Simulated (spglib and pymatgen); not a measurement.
Space group Immm (No. 71); a = 4.2812 Å, b = 5.3419 Å, c = 8.9668 Å, α = β = γ = 90.00°

```
atom  site  symmetry       x       y       z
----  ----  --------  ------  ------  ------
Ca      4j       mm2  0.0000  0.5000  0.1945
Ga      2a       mmm  0.0000  0.0000  0.0000
Cu      4h       m2m  0.0000  0.2465  0.5000
```

Task: List all atoms of the conventional cell.

Result: 10 atoms, in fractional coordinates:

```json
[
 {"atom": "Ca", "x": "0.0000", "y": "0.5000", "z": "0.1945"},
 {"atom": "Ca", "x": "0.0000", "y": "0.5000", "z": "0.8055"},
 {"atom": "Ca", "x": "0.5000", "y": "0.0000", "z": "0.3055"},
 {"atom": "Ca", "x": "0.5000", "y": "0.0000", "z": "0.6945"},
 {"atom": "Ga", "x": "0.0000", "y": "0.0000", "z": "0.0000"},
 {"atom": "Ga", "x": "0.5000", "y": "0.5000", "z": "0.5000"},
 {"atom": "Cu", "x": "0.0000", "y": "0.2465", "z": "0.5000"},
 {"atom": "Cu", "x": "0.0000", "y": "0.7535", "z": "0.5000"},
 {"atom": "Cu", "x": "0.5000", "y": "0.2535", "z": "0.0000"},
 {"atom": "Cu", "x": "0.5000", "y": "0.7465", "z": "0.0000"}
]
```

Coordinates from mp-30472 of the Materials Project (computed, not measured). By spglib and pymatgen, symprec 0.01 Å.
